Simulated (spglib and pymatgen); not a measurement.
Space group Pbcn (No. 60); a = 4.479 Å, b = 5.393 Å, c = 4.896 Å, α = β = γ = 90.00°

| atom | site | symmetry | x | y | z |
|---|---|---|---|---|---|
| Mg | 4c | .2. | 0.0000 | 0.6685 | 0.2500 |
| H | 8d | 1 | 0.2277 | 0.3911 | 0.0802 |

In the conventional cell, repeated periodically, the H atom at (0.2277, 0.3911, 0.0802) of the first cell is removed; no atom relaxes.

Problem. Give the symmetry of the changed crystal and its independent sites.

Solution. Triclinic, point group 1 (order 1, from 8), Pearson symbol aP11. Geometry alone; nothing is said of energy. Sites in one of the equivalent settings:

Space group P1 (No. 1); a = 4.479 Å, b = 4.896 Å, c = 5.393 Å, α = 90.00°, β = 90.00°, γ = 90.00°

```json
[
 {"atom": "Mg", "site": "1a", "symmetry": "1", "x": "0.5000", "y": "0.2500", "z": "0.1685"},
 {"atom": "Mg", "site": "1a", "symmetry": "1", "x": "0.5000", "y": "0.7500", "z": "0.8315"},
 {"atom": "Mg", "site": "1a", "symmetry": "1", "x": "0.0000", "y": "0.7500", "z": "0.3315"},
 {"atom": "Mg", "site": "1a", "symmetry": "1", "x": "0.0000", "y": "0.2500", "z": "0.6685"},
 {"atom": "H", "site": "1a", "symmetry": "1", "x": "0.2723", "y": "0.5802", "z": "0.1089"},
 {"atom": "H", "site": "1a", "symmetry": "1", "x": "0.7277", "y": "0.4198", "z": "0.8911"},
 {"atom": "H", "site": "1a", "symmetry": "1", "x": "0.2277", "y": "0.0802", "z": "0.3911"},
 {"atom": "H", "site": "1a", "symmetry": "1", "x": "0.7723", "y": "0.4198", "z": "0.3911"},
 {"atom": "H", "site": "1a", "symmetry": "1", "x": "0.2277", "y": "0.5802", "z": "0.6089"},
 {"atom": "H", "site": "1a", "symmetry": "1", "x": "0.7277", "y": "0.9198", "z": "0.1089"},
 {"atom": "H", "site": "1a", "symmetry": "1", "x": "0.2723", "y": "0.0802", "z": "0.8911"}
]
```

Coordinates from mp-23711 of the Materials Project (computed, not measured). Worked out with spglib and pymatgen to 0.01 Å.
